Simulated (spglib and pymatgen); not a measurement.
Space group P-3m1 (No. 164); a = b = 3.797 Å, c = 6.153 Å, α = β = 90.00°, γ = 120.00°

| atom | site | symmetry | x | y | z |
|---|---|---|---|---|---|
| Zr | 1a | -3m. | 0.0000 | 0.0000 | 0.0000 |
| Cu | 2d | 3m. | 0.6667 | 0.3333 | 0.3611 |
| P | 2d | 3m. | 0.3333 | 0.6667 | 0.2522 |

Q: How many optical modes are there at Γ, of which symmetry, and which show in IR and Raman spectra?

A: Point group -3m, 5 atoms in the primitive cell, 15 modes. Γ = 2A1g + 2Eg + 3A2u + 3Eu. Acoustic: A2u + Eu. IR active: 2A2u + 2Eu. Raman active: 2A1g + 2Eg. Silent: none. (Labels as in phonopy's character tables, standard setting.)

Q: Can this crystal be polar, piezoelectric or chiral, and how many independent tensor components has it?

A: 
| Quantity | Value |
|---|---|
| Point group | -3m |
| Centre of inversion | yes |
| Chiral (Sohncke) group | no |
| Spontaneous polarisation | forbidden |
| Dielectric tensor | 2 independent; non-zero ε11, ε22, ε33 |
| Piezoelectric tensor | all zero |
| Elastic tensor | 6 independent; non-zero C11, C12, C13, C14, C22, C23, C24, C33, C44, C55, C56, C66 |

(Cartesian frame: a along x, b in the xy plane; Voigt indices.)

Structure: Materials Project mp-8219, relaxed with DFT. (spglib and pymatgen; tolerance 0.01 Å.)
